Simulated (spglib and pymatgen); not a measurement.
A powder of NdTlS2 is trigonal.

Simulated powder pattern, Fe Kα, λ = 1.93735 Å (kinematic, ideal powder, no thermal factors, no anomalous dispersion; the 18 strongest lines at most, above 1 %, up to 2θ = 90°):

```json
[
 {"2θ (°)": "14.89", "I/Imax (%)": "1.8"},
 {"2θ (°)": "30.03", "I/Imax (%)": "28"},
 {"2θ (°)": "31.51", "I/Imax (%)": "3.7"},
 {"2θ (°)": "32.72", "I/Imax (%)": "63"},
 {"2θ (°)": "37.19", "I/Imax (%)": "100"},
 {"2θ (°)": "40.27", "I/Imax (%)": "3.8"},
 {"2θ (°)": "51.86", "I/Imax (%)": "37"},
 {"2θ (°)": "55.33", "I/Imax (%)": "34"},
 {"2θ (°)": "61.10", "I/Imax (%)": "15"},
 {"2θ (°)": "62.42", "I/Imax (%)": "6.6"},
 {"2θ (°)": "64.25", "I/Imax (%)": "23"},
 {"2θ (°)": "65.79", "I/Imax (%)": "10"},
 {"2θ (°)": "68.57", "I/Imax (%)": "18"},
 {"2θ (°)": "74.53", "I/Imax (%)": "2.1"},
 {"2θ (°)": "79.26", "I/Imax (%)": "12"},
 {"2θ (°)": "82.80", "I/Imax (%)": "7.6"},
 {"2θ (°)": "87.01", "I/Imax (%)": "6.1"},
 {"2θ (°)": "88.18", "I/Imax (%)": "17"}
]
```

### Question
Assign Miller indices and find the cell.

### Answer
Centring R, a = 4.172 Å, b = 4.172 Å, c = 22.432 Å, α = 90.00°, β = 90.00°, γ = 120.00°. Lines: 14.89° (0003), 30.03° (0006), 31.51° (1 0 -1 1), 32.72° (0 1 -1 2), 37.19° (1 0 -1 4), 40.27° (0 1 -1 5), 51.86° (0 1 -1 8), 55.33° (1 1 -2 0), 61.10° (1 0 -1 10), 62.42° (0 0 0 12), 64.25° (1 1 -2 6), 65.79° (2 0 -2 2), 68.57° (0 2 -2 4), 74.53° (1 1 -2 9), 79.26° (2 0 -2 8), 82.80° (0 1 -1 14), 87.01° (0 2 -2 10), 88.18° (1 1 -2 12). The structure behind the pattern has space group R-3m, hexagonal axes (No. 166); the lines alone need not fix it.

The structure is the DFT-relaxed one (GGA, GGA+U or r2SCAN) of Materials Project entry mp-3664. (spglib and pymatgen; tolerance 0.01 Å.)
